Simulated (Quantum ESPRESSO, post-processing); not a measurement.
# Complex bands of TlSrI3 (cubic perovskite type) under compression and tension, part 2 of 2

How does squeezing or stretching TlSrI3 (cubic perovskite type) change its quality as a tunnel barrier?

Quantum ESPRESSO 7.5; plane-wave DFT, PBE, GBRV ultrasoft pseudopotentials.

So far. Step 6 (Self-consistent run, a = 6.389 Å): The run needed 10 iterations to bring the estimated error under 1e-09 Ry.

The structure was built from a prototype and need not be the compound's stable phase.

## (9) Complex bands with pwcond.x, a = 6.58 Å (continued)

K across = (0, 0) in the cell's reciprocal vectors; values within 0.0025 1/Å of each other count once, columns are sorted by size at each energy, a dash where no further value was kept. Table of Im kz of the slowest decaying states by energy, zero at the highest filled level of the SCF mesh:

| energy (eV) | decay 1 (Å⁻¹) | decay 2 (Å⁻¹) | decay 3 (Å⁻¹) |
| --- | --- | --- | --- |
| -1.00 | 0.163 | 0.287 | 0.529 |
| -0.80 | 0.102 | 0.249 | 0.444 |
| -0.40 | 0.178 | 0.198 | 0.404 |
| -0.20 | 0.116 | 0.198 | 0.378 |
| 0.00 | 0.178 | 0.284 | 0.437 |
| 0.20 | 0.212 | 0.333 | 0.439 |
| 0.40 | 0.234 | 0.365 | 0.436 |
| 0.80 | 0.261 | 0.403 | 0.416 |
| 1.00 | 0.269 | 0.401 | 0.413 |
| 1.20 | 0.275 | 0.381 | 0.419 |
| 1.60 | 0.28 | 0.33 | 0.421 |
| 1.80 | 0.279 | 0.295 | 0.418 |
| 2.20 | 0.196 | 0.275 | 0.406 |
| 2.40 | 0.103 | 0.27 | 0.396 |
| 2.80 | 0.257 | 0.291 | 0.371 |
| 3.00 | 0.149 | 0.249 | 0.357 |
| 3.20 | 0.239 | 0.343 | 0.49 |
| 3.60 | 0.109 | 0.202 | 0.22 |
| 3.80 | 0.115 | 0.194 | 0.214 |
| 4.20 | 0.077 | 0.209 | 0.248 |
| 4.40 | 0.205 | 0.231 | 0.383 |
| 4.80 | 0.187 | 0.331 | 0.359 |
| 5.00 | 0.17 | 0.281 | 0.299 |

## (10) SCF with pw.x, a = 6.772 Å

Input file a4.scf.in:

```
&control
  prefix = 'a4.scf'
  outdir = './out'
  pseudo_dir = './pseudo'
  calculation = 'scf'
  tprnfor = .true.
/
&system
  ibrav = 0
  nat = 5
  ntyp = 3
  ecutwfc = 40
  ecutrho = 200
  occupations = 'fixed'
  nbnd = 26
/
&electrons
  conv_thr = 1e-09
  mixing_beta = 0.6
  electron_maxstep = 120
/
ATOMIC_SPECIES
  Tl  204.3800  tl_pbe_v1.2.uspp.F.UPF
  I   126.9045  i_pbe_v1.uspp.F.UPF
  Sr  87.6200  sr_pbe_v1.uspp.F.UPF
CELL_PARAMETERS angstrom
  6.77200000000000 0.00000000000000 0.00000000000000
  0.00000000000000 6.77200000000000 0.00000000000000
  0.00000000000000 0.00000000000000 6.77200000000000
ATOMIC_POSITIONS crystal
  Tl  0.000000000000 0.000000000000 0.000000000000
  I   0.500000000000 0.500000000000 0.000000000000
  Sr  0.500000000000 0.500000000000 0.500000000000
  I   0.500000000000 0.000000000000 0.500000000000
  I   0.000000000000 0.500000000000 0.500000000000
K_POINTS automatic
  4 4 4 0 0 0
```

Run with:

```sh
> OMP_NUM_THREADS=1 mpirun -n 4 pw.x -nk 4 -in a4.scf.in > a4.scf.out
```

Elapsed: 13 s, on 4 MPI ranks of AMD EPYC 9R45, shared host; peak memory 0.58 GiB; 52 s of CPU time.

Numbers from this step:

| Property | Result |
| --- | --- |
| free energy | -5611.9672 eV |
| valence top, on the run's zero | 0.6366 eV |
| conduction bottom, on the run's zero | 3.044 eV |
| gap by band count | 2.408 eV |

## (11) Complex band structure, a = 6.772 Å

Input file a4.cbs.in:

```
&inputcond
  outdir = './out'
  prefixl = 'a4.scf'
  band_file = 'a4.cbs'
  ikind = 0
  ewind = 4.0
  epsproj = 1e-05
  nz1 = 7
  energy0 = 5.0
  denergy = -0.2
/
3
  0.00000000 0.00000000 1.00000000
  0.50000000 0.00000000 1.00000000
  0.50000000 0.50000000 1.00000000
31
```

Run with:

```sh
> OMP_NUM_THREADS=1 mpirun -n 4 pwcond.x -in a4.cbs.in > a4.cbs.out
```

The job ended after 18 min (4 MPI ranks; peak memory 1.3 GiB; 72 min of CPU time).

This step gave:

```
energy of the peak at the zone centre : 1.4 eV
peak of the smallest κ at (1/2, 0)    : 0.297 Å⁻¹
peak of the smallest κ at (1/2, 1/2)  : 0.36 Å⁻¹
```

K across = (0, 0) in the cell's reciprocal vectors; values within 0.0025 1/Å of each other count once, columns are sorted by size at each energy, a dash where no further value was kept. Im kz of the slowest decaying states against energy, zero at the highest filled level of the SCF mesh:

| energy (eV) | decay 1 (Å⁻¹) | decay 2 (Å⁻¹) | decay 3 (Å⁻¹) |
| --- | --- | --- | --- |
| -1.00 | 0.174 | 0.317 | 0.575 |
| -0.80 | 0.174 | 0.294 | 0.502 |
| -0.60 | 0.351 | 0.388 | 0.582 |
| -0.40 | 0.375 | 0.419 | 0.789 |
| -0.20 | 0.116 | 0.192 | 0.357 |
| 0.00 | 0.184 | 0.29 | 0.447 |
| 0.20 | 0.219 | 0.344 | 0.458 |
| 0.40 | 0.241 | 0.379 | 0.454 |
| 0.60 | 0.256 | 0.403 | 0.445 |
| 0.80 | 0.267 | 0.419 | 0.431 |
| 1.00 | 0.273 | 0.414 | 0.43 |
| 1.20 | 0.278 | 0.392 | 0.436 |
| 1.40 | 0.28 | 0.367 | 0.439 |
| 1.60 | 0.279 | 0.335 | 0.439 |
| 1.80 | 0.278 | 0.297 | 0.437 |
| 2.20 | 0.182 | 0.269 | 0.424 |
| 2.40 | 0.037 | 0.262 | 0.399 |
| 2.60 | 0.254 | 0.33 | 0.404 |
| 2.80 | 0.211 | 0.245 | 0.392 |
| 3.00 | 0.234 | 0.38 | 0.512 |
| 3.20 | 0.074 | 0.16 | 0.224 |
| 3.40 | 0.109 | 0.218 | 0.236 |
| 3.60 | 0.101 | 0.217 | 0.24 |
| 3.80 | 0.042 | 0.215 | 0.219 |
| 4.00 | 0.171 | 0.22 | 0.426 |
| 4.20 | 0.093 | 0.217 | 0.286 |
| 4.40 | 0.21 | 0.231 | 0.39 |
| 4.60 | 0.146 | 0.199 | 0.364 |
| 4.80 | 0.181 | 0.334 | 0.342 |
| 5.00 | 0.15 | 0.263 | 0.296 |

## (12) The series side by side

Energy, gap and decay by lattice constant:

| a (Å) | energy over the lowest (eV a cell) | gap on the mesh (eV) | slowest κ at mid-gap (1/Å) | at k across | peak of κ at the zone centre (1/Å) |
| --- | --- | --- | --- | --- | --- |
| 6.005 | 0.503 | 2.51 | 0.255 | the zone centre | 0.265 |
| 6.197 | 0.123 | 2.53 | 0.265 | the zone centre | 0.275 |
| 6.389 | 0.000 | 2.51 | 0.271 | the zone centre | 0.279 |
| 6.580 | 0.062 | 2.47 | 0.276 | the zone centre | 0.280 |
| 6.772 | 0.259 | 2.41 | 0.278 | the zone centre | 0.280 |

## (13) A check by hand

Through 10 Å of barrier T ∝ exp(−2κd) is exp(−20 × 0.255) = 0.0061 at a = 6.005 Å and exp(−20 × 0.278) = 0.0038 at 6.772 Å, interfaces aside.

## (14) Results

| Item | Value |
| --- | --- |
| lattice constant of least energy | 6.410 Å |
| at a = 6.005 Å: gap, slowest decay at mid-gap | 2.51 eV, 0.255 1/Å |
| at a = 6.197 Å: gap, slowest decay at mid-gap | 2.53 eV, 0.265 1/Å |
| at a = 6.389 Å: gap, slowest decay at mid-gap | 2.51 eV, 0.271 1/Å |
| at a = 6.580 Å: gap, slowest decay at mid-gap | 2.47 eV, 0.276 1/Å |
| at a = 6.772 Å: gap, slowest decay at mid-gap | 2.41 eV, 0.278 1/Å |

**Reading.** At a = 6.389 Å, the point nearest the energy minimum, the gap is 2.51 eV and the slowest state decays with κ = 0.271 1/Å at mid-gap (PBE, GBRV ultrasoft). A third-order Birch-Murnaghan fit puts the least energy at a = 6.410 Å. As the lattice grows from 6.00 to 6.77 Å the gap changes direction (2.51 to 2.41 eV) and the slowest decay at mid-gap rises (0.255 to 0.278 1/Å). Of the three points across the current, the slowest decay belongs to the zone centre throughout. In a two-band model κ at mid-gap is 0.5123 √(m* E_g/4) with m* in electron masses; the values here ask for m* of 0.39 to 0.49, while κ/E_g runs from 0.101 to 0.115 1/(Å eV). κ at mid-gap is interpolated between grid points. Where the gap is indirect this mass is a fitting number, not a band mass. The cubic structure is imposed; its stability was not tested, and many such compounds tilt or take other structures. Only three points across the current were solved, and the gap is that of the SCF mesh. A semilocal gap is too small, and so are decay constants deep inside it. Spin-orbit coupling is left out; depending on the atoms that carry the levels of interest, it can split and shift them by tenths of an eV to an eV or more.

[Logs are printed without paths, hosts, clocks, repeated set-up lines and the standing remarks that a program may print on its own settings, such as how far it seeks lower states.]

[Hosts, paths, dates, database ids (printed as entryN), source tags and the programs' standing remarks are cut or masked in the printed files.]

[Maps of the electrostatic potential energy from the unnamed code leave out the sawtooth potential of an applied field or a dipole correction, so their vacuum need not be flat; planar profiles and work functions include it.]
